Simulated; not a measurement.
Worked example: self-consistent single point of WSi2 (P1, 3 atoms in the cell) in the unnamed code.

Level of theory: PBE, PAW files (plane waves; the unnamed code).

The change in words: lattice scaled by 0.985. Reference geometry:
```xyz
3
Lattice="-1.6050 1.6050 3.9150 1.6050 -1.6050 3.9150 1.6050 1.6050 -3.9150" Properties=species:S:1:pos:R:3 pbc="T T T"
Si     0.0830     0.0335     5.1509
Si    -0.1312    -0.0578     2.7201
W      0.0483     0.0242    -0.0410
```

Reference input (self-consistent single point, DFT, PBE, plane waves, PAW files): basis.ecutwfc = 420 eV; kpoints.mp_grid.grid = 8 8 10; hamiltonian.xc = pbe; hamiltonian.pseudopotentials = {kind: paw} (the program's default PAW files); scf.occupations.method = methfessel_paxton; scf.occupations.width = 0.1 eV. This run's input differs from it in these lines:

```diff
@@ -3,5 +3,5 @@
   lattice:
-    - [-1.605000, 1.605000, 3.915000]
-    - [1.605000, -1.605000, 3.915000]
-    - [1.605000, 1.605000, -3.915000]
+    - [-1.580925, 1.580925, 3.856275]
+    - [1.580925, -1.580925, 3.856275]
+    - [1.580925, 1.580925, -3.856275]
   atoms:
```

Log, with long lists cut:

```
SCF iter   1: F=—  HF=-11658.295344 eV  |F-HF|=—  |Δ(HF+E_count)|=         —  Δρ=5.14e-2  dr2=9.29e-1  ethr=3.10e-3  ⟨swp⟩=5.9  Hψ=29853  notcnv=0
all-band conjugate gradients solve this SCF's bands
preconditioner: auto → Kerker (q_TF=auto, 2.485 Å⁻¹)
SCF iter   2: F=—  HF=-11658.064262 eV  |F-HF|=—  |Δ(HF+E_count)|=   2.31e-1  S|Δr|=    0.00e0  Δρ=2.87e-2  dr2=2.53e-1  ethr=3.10e-3  ⟨swp⟩=2.0  Hψ=8747  notcnv=0  defer=1
   [... lines left out ...]
SCF iter   5: F=—  HF=-11657.980006 eV  |F-HF|=—  |Δ(HF+E_count)|=   1.55e-5  S|Δr|=    0.00e0  Δρ=9.05e-5  dr2=3.17e-6  ethr=4.96e-7  ⟨swp⟩=2.5  Hψ=7802  notcnv=0  defer=1
SCF iter   6: F=—  HF=-11657.980006 eV  |F-HF|=—  |Δ(HF+E_count)|=   1.16e-7  S|Δr|=    0.00e0  Δρ=1.51e-5  dr2=9.21e-8  ethr=4.55e-10  ⟨swp⟩=4.6  Hψ=26264  notcnv=0
SCF iter   7: F=-11657.980006 eV  HF=-11657.980006 eV  |F-HF|=2.17e-9  |Δ(HF+E_count)|=   1.78e-8  S|Δr|=    0.00e0  Δρ=2.63e-6  dr2=3.48e-9  ethr=4.18e-10  ⟨swp⟩=2.5  Hψ=17147  notcnv=0
SCF 1 converged in 7 iterations: F = -11657.980006 eV  dr2 = 3.48e-9
Stability not checked (fill_not_monotonic)
Free energy (F): -11657.980006 eV
Internal energy: -11657.979941 eV  (E = F + TS)
E sigma→0 (E₀):  -11657.979990 eV
Entropy (-TS):   -0.000066 eV (-0.022 meV/atom)
Fermi energy:    17.454425 eV
--- Forces (eV/Å), atoms counted from 1 ---
  atom   1  Si    -0.76037802    -0.31451876     1.48511914
  atom   2  Si     2.20316945     1.10018622    -2.89123433
  atom   3  W     -1.44279199    -0.78566693     1.40611791
--- Stress (GPa, compression-positive) ---
       20.555797       3.154615      -4.830299
        3.154615      22.549743      -2.325633
       -4.830299      -2.325633      23.793782
  P = ⅓ Tr σ = 22.2998 GPa (222.998 kbar)
  The stress holds the Pulay correction. Without it, at fixed plane waves, as pw.x and ABINIT print it: P = 22.2535 GPa
```

The run converged in 7 iterations. Against the reference run the free energy rises by 58.8 meV/atom, the pressure goes from 9.77 to 22.30 GPa and the largest force goes from 3.252 to 3.798 eV/Å.

The starting cell has typed, rounded lattice constants, without a prior relaxation at this level. Its atoms were displaced at random from the sites of space group no. 139. For this run, on top of that: lattice scaled by 0.985. Spin polarisation is off. Forces in this geometry exceed 1 eV/Å. The unnamed code's pressure includes its estimate of the finite-basis (Pulay) stress.

Keys are those of the unnamed code.
